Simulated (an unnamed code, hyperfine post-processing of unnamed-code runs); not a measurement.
# Reading the 7Li spectrum of Li2MnF4

Calculated values: DFT, r2SCAN, plane-wave PAW, default files (PAW set soft_2), collinear spin, scalar-relativistic (unnamed code), contact and point-dipole shifts scaled to 330 K with Θ = 0 K (a pure Curie law); spin-only moments, above the ordering temperature.

```
Mn F Li
1.0
     0.00000    4.30710    4.30710
     4.30710    0.00000    4.30710
     4.30710    4.30710    0.00000
Mn F Li
2 8 4
Direct
  0.00000 0.00000 0.00000
  0.25000 0.25000 0.25000
  0.38442 0.38442 0.84674
  0.38442 0.84674 0.38442
  0.38442 0.38442 0.38442
  0.84674 0.38442 0.38442
  0.40326 0.86558 0.86558
  0.86558 0.86558 0.86558
  0.86558 0.40326 0.86558
  0.86558 0.86558 0.40326
  0.12500 0.62500 0.62500
  0.62500 0.12500 0.62500
  0.62500 0.62500 0.62500
  0.62500 0.62500 0.12500
```

7Li MAS at 11.7 T (193.6 MHz), 30 kHz, 330 K; contact and dipolar shift alone, no orbital or quadrupolar part; lines under 1.5 % of the strongest are left out. NMR lines, with heights relative to the strongest:

```tsv
position (ppm)	intensity
-1801.2	2.6
-1646.2	6.1
-1491.3	12
-1336.3	20
-1181.4	25
-1026.4	26
-871.5	17
-716.6	23
-561.6	18
-406.7	37
-251.7	20
-96.8	21
58.2	43
213.1	33
368.1	25
523.0	26
678.0	60
832.9	84
987.9	100
1142.8	51
1297.8	14
1452.7	4.1
```

Q: Find the isotropic shifts among the lines and assign them to the Li sites.

Sidebands are spaced by 155 ppm (the spinning rate over the resonance of 193.6 MHz). An isotropic line need not be the tallest: it is the area-weighted centre of its own family of sidebands, and the one that stays put when the rate is changed. Isotropic shifts: 213 ppm for atom 11 and the 3 atoms equivalent to it (6 Mn through links of 122° (6)), reduced anisotropy -1860 ppm.

Measured cost of this study's runs, whether or not they are used above (unnamed code, Li2MnF4, 14 atoms), all on 4 threads of Arm Neoverse V1, shared host:

| run | level | k-mesh | cutoff | runs | wall time |
| --- | --- | --- | --- | --- | --- |
| relaxation of atoms and fields at the nuclei | r2SCAN, spin-polarised | 4×4×4 | 500 eV | 1 | 26 s |
| SCF and fields at the nuclei | r2SCAN, spin-polarised | 5×5×5 | 500 eV | 2 | 17 to 19 s each |
| SCF and fields at the nuclei | PBEsol+U, spin-polarised | 5×5×5 | 420 eV | 1 | 6.5 s |
| SCF and fields at the nuclei | r2SCAN+U, spin-polarised | 5×5×5 | 500 eV | 1 | 15 s |
| SCF and fields at the nuclei | HSE06, spin-polarised | 3×3×3 | 420 eV | 1 | 25 s |
| SCF and fields at the nuclei (altered settings) | r2SCAN, spin-polarised | 4×4×4 | 500 eV | 1 | 13 s |
| SCF and fields at the nuclei (altered settings) | r2SCAN, spin-polarised | 5×5×5 | 550 eV | 1 | 17 s |

[Logs are printed without paths, hosts, clocks, repeated set-up lines and the standing remarks that a program may print on its own settings, such as how far it seeks lower states.]

[Hosts, paths, dates, database ids (printed as entryN), source tags and the programs' standing remarks are cut or masked in the printed files.]
